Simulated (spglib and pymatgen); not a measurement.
YPb3 in Pm-3m

```cif
data_Pb3Y
_chemical_formula_sum 'Y1 Pb3'
_space_group_name_H-M_alt 'Pm-3m'
_space_group_IT_number 221
_space_group_name_Hall '-P 4 2 3'
_cell_length_a 4.86245
_cell_length_b 4.86245
_cell_length_c 4.86245
_cell_angle_alpha 90.000
_cell_angle_beta 90.000
_cell_angle_gamma 90.000
loop_
_atom_site_label
_atom_site_type_symbol
_atom_site_symmetry_multiplicity
_atom_site_Wyckoff_symbol
_atom_site_fract_x
_atom_site_fract_y
_atom_site_fract_z
_atom_site_occupancy
Y1 Y 1 a 0.00000 0.00000 0.00000 1
Pb1 Pb 3 c 0.00000 0.50000 0.50000 1
```

Question: Describe the stacking of atomic layers parallel to (001) and the surface mesh of an ideal cut.

Answer: Surface mesh 4.862 Å × 4.862 Å, angle 90.0°, area 23.64 Å². The stacking repeats (up to a lateral shift) every 4.862 Å. Layers (atoms within 0.1 Å grouped), per mesh:

```json
[
 {"layer": "1", "height (Å)": "0.00", "atoms": "Pb Y", "gap to next (Å)": "2.43"},
 {"layer": "2", "height (Å)": "2.43", "atoms": "Pb2", "gap to next (Å)": "2.43"}
]
```

Coordinates from mp-20291 of the Materials Project (computed, not measured). By spglib and pymatgen, symprec 0.01 Å.
